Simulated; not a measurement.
A self-consistent single point of a (110) slab of Fe (cut from a parent of space group no. 229; 5 atoms in the cell) with the unnamed code.

Method: PBE (plane waves, PAW; the unnamed code).

```
Fe
1.0
    2.47804     0.00000     0.00000
   -3.30405     2.33631     0.00000
    0.00000     0.00000    22.09318
Fe
5
Cartesian
  0.00000   1.75224   7.00000
  1.65202   0.58408   9.02330
  0.00000   1.75224  11.04659
  1.65202   0.58408  13.06988
  0.00000   1.75224  15.09318
```
Moments meant for the start (each program seeds them in its own way; μB, in the order of the atoms Fe Fe Fe Fe Fe): 4.0 4.0 4.0 4.0 4.0.

Reference input (self-consistent single point, DFT, PBE, plane waves, default PAW files): basis.ecutwfc = 420 eV; kpoints.mp_grid.grid = 10 10 1; hamiltonian.xc = pbe; hamiltonian.pseudopotentials = {kind: paw} (the program's default PAW files); magnetization.spin_polarized = true; scf.occupations.method = gaussian; scf.occupations.width = 0.1 eV. This run's input differs from it in these lines:

Input for the unnamed code:
```diff
@@ -15,3 +15,3 @@
   mp_grid:
-    grid: [10, 10, 1]
+    grid: [9, 9, 1]
 hamiltonian:
```

Log, with long lists cut:

```
SCF iter   1: F=—  HF=-22401.027945 eV  |F-HF|=—  |Δ(HF+E_count)|=         —  Δρ=1.07e-1 (↑1.07e-1 ↓6.69e-2)  dr2=1.43e1  dr2_m=8.24e0  M=13.212 μB ∫|m|=13.415 μB  β_m=0.30  ethr=3.10e-3  ⟨swp⟩=11.7  Hψ=16080  notcnv=0  defer=52
Mixer restart at iter 1: flushing history
all-band conjugate gradients solve this SCF's bands
preconditioner: auto → LDOS
spin=Collinear: LDOS preconditioning applied to the charge; magnetization (m = ρ↑ − ρ↓) channel mixes plain (no charge-response kernel on spin).
   [... lines left out ...]
SCF iter  13: F=—  HF=-22400.619088 eV  |F-HF|=—  |Δ(HF+E_count)|=   1.33e-8  Δρ=2.52e-6 (↑2.52e-6 ↓1.64e-6)  dr2=2.20e-8  dr2_m=1.28e-9  M=12.170 μB ∫|m|=12.727 μB  β_m=0.78  ethr=6.44e-10  ⟨swp⟩=2.3  Hψ=4612  notcnv=0  defer=374
SCF iter  14: F=-22400.619088 eV  HF=-22400.619088 eV  |F-HF|=2.84e-8  |Δ(HF+E_count)|=   5.00e-9  Δρ=1.67e-6 (↑1.32e-6 ↓1.67e-6)  dr2=2.97e-8  dr2_m=2.45e-10  M=12.170 μB ∫|m|=12.728 μB  ethr=2.75e-11  ⟨swp⟩=12.9  Hψ=16297  notcnv=0
SCF 1 converged in 14 iterations: F = -22400.619088 eV  dr2 = 2.97e-8
Magnetization: 12.1697 μB (46.0849 up, 33.9151 down)
Absolute magnetization: 12.7280 μB (∫|ρ↑−ρ↓|, with the PAW one-centre terms)
Spin contamination: 0.2284 ħ² per cell (⟨S²⟩ above its minimum at these occupations)
Per-site moments (μB) at R_I (Å): [(2.61118013103619, 1.0221849541146475), (2.365544091362042, 1.0221849541146475), (2.297790363388457, 1.0221849541146482), (2.365544091362043, 1.0221849541146475), (2.611180131036191, 1.0221849541146475)]
Free energy (F): -22400.619088 eV
Internal energy: -22400.582752 eV  (E = F + TS)
E sigma→0 (E₀):  -22400.600920 eV
Entropy (-TS):   -0.036336 eV (-7.267 meV/atom)
Fermi energy:    5.724543 eV
--- Forces (eV/Å), atoms counted from 1 ---
  atom   1  Fe     0.00000000     0.00000000     0.22106620
   [... lines left out ...]
  atom   5  Fe    -0.00000000     0.00000000    -0.22106620
--- Stress (GPa, compression-positive) ---
       -3.340033      -0.081495       0.000000
       -0.081495      -3.397659      -0.000000
        0.000000      -0.000000      -1.870525
  P = ⅓ Tr σ = -2.8694 GPa (-28.694 kbar)
  The stress holds the Pulay correction. Without it, at fixed plane waves, as pw.x and ABINIT print it: P = -2.9113 GPa
```

The run converged in 14 iterations. 

The starting cell has typed, rounded lattice constants, without a prior relaxation at this level. The slab is cut from that crystal, and its faces are unrelaxed. Its lattice was rescaled by up to half a per cent. The magnetic order is the one reached from the typed start; others were not searched systematically.

These are the values that this program gave, and no reference: magnetic slabs can end in a higher state.

Cost on one core of a shared machine: roughly 50 s.
